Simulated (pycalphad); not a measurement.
An equivalent pycalphad script:

```python
from pycalphad import Database, equilibrium, calculate, variables as v
import numpy as np
db = Database('COST507.tdb')
comps = ['ZN', 'CR', 'VA']
phases = ['BCC_A2', 'CRZN13', 'CRZN17', 'HCP_ZN', 'LIQUID']
eq = equilibrium(db, comps, phases, {v.X('CR'): 0.07, v.T: np.arange(1450, 349, -40), v.P: 101325, v.N: 1}, output=['HM', 'SM'])
```

Computed with pycalphad from the COST 507 light-alloy database (1999), at 1 atm. No gas phase is included, though pure Zn would boil below 1450 K. The data set is of 1999 and partly superseded. Phase fractions are per mole of atoms. Kinetics are ignored, which matters at the lower temperatures.

Results at three of the temperatures:

```
T = 1370.00 K, P = 101325 Pa, N = 1 mol of atoms
G = -91380 J/mol, H = 41860 J/mol, S = 97.26 J/(mol K)  (SER reference)
chemical potentials (J/mol): Zn -93439, Cr -64023
phase             fraction      x(Zn)      x(Cr)
LIQUID              1.0000     0.9300     0.0700
```

```
T = 1330.00 K, P = 101325 Pa, N = 1 mol of atoms
G = -87509 J/mol, H = 40588 J/mol, S = 96.31 J/(mol K)  (SER reference)
chemical potentials (J/mol): Zn -89577, Cr -60029
phase             fraction      x(Zn)      x(Cr)
LIQUID              1.0000     0.9300     0.0700
```

```
T = 610.00 K, P = 101325 Pa, N = 1 mol of atoms
G = -28579 J/mol, H = 7660 J/mol, S = 59.41 J/(mol K)  (SER reference)
chemical potentials (J/mol): Zn -29143, Cr -21091
phase             fraction      x(Zn)      x(Cr)
CRZN13              0.9100     0.9286     0.0714
CRZN17              0.0900     0.9444     0.0556
```

Changes of the phase set, refined by bisection:

| T (K) | phases above | phases below |
|---|---|---|
| 1234.9 | LIQUID | BCC_A2 + LIQUID |
| 761.4 | BCC_A2 + LIQUID | CRZN13 + LIQUID |
| 737 ± 1 | CRZN13 + LIQUID | CRZN13 + CRZN17 |

Database names, with the compositions (at.%) that they take in these runs: CRZN13: Zn 93 Cr 7; CRZN17: Zn 94 Cr 6. BCC_A2 is bcc.
